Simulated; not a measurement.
Job for the program: R-CCSD(T)/cc-pVDZ on C3H4O (SMILES C=CC=O), a point of a torsion scan.

Input for the program:
```yaml
crystal:
  periodic: [false, false, false]
  atoms:
    - {symbol: C, position_ang: [1.19460755, 0.06107387, -0.07268407]}
    - {symbol: C, position_ang: [0.03081910, -0.42565887, 0.34015427]}
    - {symbol: C, position_ang: [-1.24647653, 0.16124321, -0.07462394]}
    - {symbol: O, position_ang: [-2.30928274, -0.40059418, -0.02908405]}
    - {symbol: H, position_ang: [1.24621516, 0.94840564, -0.68389987]}
    - {symbol: H, position_ang: [2.13302142, -0.40262706, 0.18001947]}
    - {symbol: H, position_ang: [-0.03205307, -1.33015478, 0.92934743]}
    - {symbol: H, position_ang: [-1.15509951, 1.18398370, -0.49287357]}
basis:
  gaussian:
    orbitals: cc-pVDZ
magnetization: {spin_polarized: false}
correlation: {method: ccsd_t, electrons: outside_noble_gas}
scf: {lower_state_search: off}
```

**Question.** Predict the final total energy.

**Answer.** -191.4036 hartree (reference determinant -190.7775, T1 diagnostic 0.015).

**Question.** How many basis functions does it have, and what does it roughly cost on one machine?

**Answer.** 76 functions; about 7 core-seconds (a rough figure).
